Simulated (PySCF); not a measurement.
Gas-phase reaction: 2 ZrCl4 + H2O + O → 2 ZrCl3OH + Cl2

Method: PySCF energies (xtb for GFN2) plus ideal-gas RRHO corrections (1 bar). † marks an energy on the PBE0/def2-TZVP geometry and frequencies; other levels use their own. MP2 and CCSD(T) freeze the core. Open shells (unrestricted): O (multiplicity 3, electronic degeneracy 9); the rest are closed-shell singlets. GFN2 has no spin-polarisation term. Spin-orbit splitting is ignored; it lowers the true energy and changes the entropy of O. Zr: scalar-relativistic def2 core potential, no spin-orbit coupling. ZrCl3OH: computed as isolated molecules; such fragments, hydroxides, amides, oligomers or adducts are transient or little studied in the gas. MP2 isn't extrapolated to the basis-set limit; its ΔH°(298 K) is -252.8 kJ in def2-SVP and -279.1 kJ in def2-TZVPP. CCSD(T) isn't extrapolated to the basis-set limit; its ΔH°(298 K) is -231.6 kJ in def2-SVP and -256.8 kJ in def2-TZVPP. The harmonic model lacks anharmonicity and excited electronic states, which grow with temperature; levels with a mode under 35 cm⁻¹ are left out. Soft modes under 120 cm⁻¹ make the harmonic entropy rough for ZrCl4, ZrCl3OH.

```csv
level,"ΔE electronic, kJ","ΔH°(298 K), kJ","ΔS°(298 K), J/K","ΔG°(1800 K), kJ"
CCSD(T)/def2-TZVPP†,-258,-257,-98,-94
GFN2-xTB,-650,-650,-99,-486
MP2/def2-TZVPP†,-281,-279,-98,-117
PBE0/def2-QZVP†,-277,-275,-98,-113
r2SCAN/def2-TZVP†,-278,-276,-98,-114
ωB97M-V/def2-TZVP†,-294,-292,-98,-130
```
ΔH° is lowest at GFN2-xTB and highest at CCSD(T)/def2-TZVPP†. No reference value is set beside these.
